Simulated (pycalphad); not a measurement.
Computed with pycalphad from the COST 507 light-alloy database (1999), at 1 atm. These are 1990s assessments: newer ones move some temperatures and phases. Kinetics are ignored, which matters at the lower temperatures.

### Question
How does the equilibrium phase assembly of Cu-6.6Al (at.%) change on cooling from 1500 K to 500 K?

### Answer
| T (K) | phases above | phases below |
|---|---|---|
| 1355.1 | LIQUID | FCC_A1 + LIQUID |
| 1354.4 | FCC_A1 + LIQUID | FCC_A1 |
Changes were sought between steps of 25 K, so a narrower field can be missed.

FCC_A1 is fcc.
